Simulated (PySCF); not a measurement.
Gas-phase reaction: 2 (CH3)3SiH + 2 CH = 2 ethylsilane + C4H6 (butadiene)

Energies from PySCF (xtb for GFN2), thermal terms from the rigid-rotor harmonic-oscillator model, ideal gas at 1 bar. † marks an energy on the PBE0/def2-TZVP geometry and frequencies; other levels use their own. 6-31G* has spherical d functions here. Open shells (unrestricted): CH (multiplicity 2); the rest are closed-shell singlets. GFN2 has no spin-polarisation term. Spin-orbit splitting is ignored; it lowers the true energy and changes the entropy of CH. B3LYP is the form with VWN-RPA correlation. Warning, spin contamination: CH (B3LYP/def2-TZVP†, BLYP/def2-TZVP†, M06-2X/def2-TZVP†, PBE/def2-TZVP†, PBE0/def2-TZVP, r2SCAN/def2-TZVP†, LDA/def2-TZVP†, ωB97M-V/def2-TZVP†, ωB97X-V/def2-TZVP†).

| level | ΔH°(298 K), kJ |
|---|---|
| B3LYP/6-31G* | -887 |
| B3LYP/def2-TZVP† | -858 |
| BLYP/def2-TZVP† | [?] |
| GFN2-xTB | -1272 |
| M06-2X/def2-TZVP† | -855 |
| PBE/def2-TZVP† | [?] |
| PBE0/def2-TZVP | -876 |
| r2SCAN/def2-TZVP† | -858 |
| LDA/def2-TZVP† | [?] |
| ωB97M-V/def2-TZVP† | [?] |
| ωB97X-V/def2-TZVP† | -845 |

Question: Complete the blanks.

Answer: 
- BLYP/def2-TZVP†, ΔH°(298 K), kJ: -869
- PBE/def2-TZVP†, ΔH°(298 K), kJ: -911
- LDA/def2-TZVP†, ΔH°(298 K), kJ: -1042
- ωB97M-V/def2-TZVP†, ΔH°(298 K), kJ: -844
